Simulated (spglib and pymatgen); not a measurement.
**Ca4Si3Pd4: one structure**

Ca4Si3Pd4: monoclinic, a = 20.8795 Å, b = 5.6914 Å, c = 7.8170 Å, α = 90.00°, β = 109.25°, γ = 90.00°.

Compute d for (-1 -1 3) and (1 -1 0) and their interplanar angle.

d(-1 -1 3) = 2.324 Å, d(1 -1 0) = 5.468 Å, angle between normals 63.5°; both lie in the zone [332].

Give the spacings of the planes (0 -1 1) and (233) and the angle between them.

d(0 -1 1) = 4.507 Å, d(233) = 1.442 Å, angle between normals 102.4°; both lie in the zone [-3 1 1].

Compute d for (310) and (-2 3 3) and their interplanar angle.

d(310) = 4.302 Å, d(-2 3 3) = 1.532 Å, angle between normals 50.0°; both lie in the zone [3 -9 11].

The structure is the DFT-relaxed one (GGA, GGA+U or r2SCAN) of Materials Project entry mp-17185. Analysis: spglib and pymatgen, 0.01 Å.
